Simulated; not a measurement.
# What a tighter setting buys: kpoints.mp_grid.grid, LiBr (P6_3mc, 4 atoms in the cell)

```
CELL_PARAMETERS angstrom
      4.13987     0.00000     0.00000
     -2.06994     3.58523     0.00000
      0.00000     0.00000     6.69329
ATOMIC_POSITIONS crystal
  Li 0.66667 0.33333 0.87688
  Li 0.33333 0.66667 0.37688
  Br 0.66667 0.33333 0.49812
  Br 0.33333 0.66667 0.99812
```

Method of the run: PBE0 (plane waves, PAW).

Base settings: basis.ecutwfc = 420 eV; kpoints.mp_grid.grid = 5 5 3; hamiltonian.xc = pbe0; hamiltonian.pseudopotentials = {kind: paw}, with the files named one by one; scf.occupations.method = fixed.

Misses are taken against the tightest run, 6 6 4, which need not be fully converged itself. The energy is the free energy per atom.

Core times come from one kind of shared machine and are given to one figure; runs under 30 s give none.

The starting cell comes from a database of computed structures (which also holds hypothetical and non-ambient phases and stackings), without a prior relaxation at this level.

| kpoints.mp_grid.grid | energy less reference (meV/atom) | core time / reference (rough) |
|---|---|---|
| 3 3 2 | 5.16 | 0.4 |
| 4 4 2 | 0.47 | – |
| 4 4 3 | 0.47 | 0.5 |
| 5 5 3 | 0.05 | 0.6 |
| 6 6 4 | 0.00 | 1 |

Coarsest setting among those run that, with all tighter ones, holds the energy within 2 meV/atom of the reference: 4 4 2, off by 0.47 meV/atom; it ran in under 30 s, against roughly 80 s for the reference.

Keys are those of the program.
